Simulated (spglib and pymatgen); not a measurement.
Space group P4/mbm (No. 127); a = 9.537 Å, b = 9.537 Å, c = 2.957 Å, α = 90.00°, β = 90.00°, γ = 90.00°

```
atom  site  symmetry       x       y       z
----  ----  --------  ------  ------  ------
Mg      4g      m.2m  0.3238  0.1762  0.0000
Ti      2a     4/m..  0.0000  0.0000  0.0000
B       4g      m.2m  0.1238  0.3762  0.0000
Ir      2c      m.mm  0.0000  0.5000  0.5000
Ir      8j       m..  0.0720  0.2157  0.5000
```

Problem. How many optical modes are there at Γ, of which symmetry, and which show in IR and Raman spectra?

Solution. Point group 4/mmm, 20 atoms in the primitive cell, 60 modes. Γ = 4A1g + 4A2g + 4B1g + 4B2g + 4Eg + 2A1u + 5A2u + 4B1u + B2u + 12Eu. Acoustic: A2u + Eu. IR active: 4A2u + 11Eu. Raman active: 4A1g + 4B1g + 4B2g + 4Eg. Silent: 4A2g + 2A1u + 4B1u + B2u. (Labels as in phonopy's character tables, standard setting.)

Structure: Materials Project mp-1188988, relaxed with DFT. Analysis: spglib and pymatgen, 0.01 Å.
